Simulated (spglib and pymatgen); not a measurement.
```
CELL_PARAMETERS angstrom
      7.50608     0.00000     0.00000
      0.00000     7.50608     0.00000
      0.00000     0.00000     5.26209
ATOMIC_POSITIONS crystal
  Cs 0.00000 0.50000 0.75451
  Cs 0.50000 0.00000 0.24549
  Al 0.50000 0.50000 0.00000
  Al 0.00000 0.00000 0.00000
  H  0.17763 0.02339 0.59941
  H  0.47661 0.67763 0.59941
  H  0.82237 0.97661 0.59941
  H  0.52339 0.32237 0.59941
  H  0.32237 0.47661 0.40059
  H  0.02339 0.82237 0.40059
  H  0.67763 0.52339 0.40059
  H  0.97661 0.17763 0.40059
  H  0.27854 0.15952 0.79858
  H  0.34048 0.77854 0.79858
  H  0.72146 0.84048 0.79858
  H  0.65952 0.22146 0.79858
  H  0.22146 0.34048 0.20142
  H  0.15952 0.72146 0.20142
  H  0.77854 0.65952 0.20142
  H  0.84048 0.27854 0.20142
  N  0.17008 0.08088 0.77360
  N  0.41912 0.67008 0.77360
  N  0.82992 0.91912 0.77360
  N  0.58088 0.32992 0.77360
  N  0.32992 0.41912 0.22640
  N  0.08088 0.82992 0.22640
  N  0.67008 0.58088 0.22640
  N  0.91912 0.17008 0.22640
```

**Question.** Write the same structure as an XYZ file.

**Answer.** 
```xyz
28
Lattice="7.5061 0.0000 0.0000 0.0000 7.5061 0.0000 0.0000 0.0000 5.2621" Properties=species:S:1:pos:R:3 pbc="T T T"
Cs     0.0000     3.7530     3.9703
Cs     3.7530     0.0000     1.2918
Al     3.7530     3.7530     0.0000
Al     0.0000     0.0000     0.0000
H      1.3333     0.1756     3.1541
H      3.5775     5.0863     3.1541
H      6.1728     7.3305     3.1541
H      3.9286     2.4197     3.1541
H      2.4197     3.5775     2.1079
H      0.1756     6.1728     2.1079
H      5.0863     3.9286     2.1079
H      7.3305     1.3333     2.1079
H      2.0907     1.1974     4.2022
H      2.5557     5.8438     4.2022
H      5.4153     6.3087     4.2022
H      4.9504     1.6623     4.2022
H      1.6623     2.5557     1.0599
H      1.1974     5.4153     1.0599
H      5.8438     4.9504     1.0599
H      6.3087     2.0907     1.0599
N      1.2766     0.6071     4.0708
N      3.1459     5.0297     4.0708
N      6.2294     6.8990     4.0708
N      4.3601     2.4764     4.0708
N      2.4764     3.1459     1.1913
N      0.6071     6.2294     1.1913
N      5.0297     4.3601     1.1913
N      6.8990     1.2766     1.1913
```

Structure: Materials Project mp-634446, relaxed with DFT. Worked out with spglib and pymatgen to 0.01 Å.
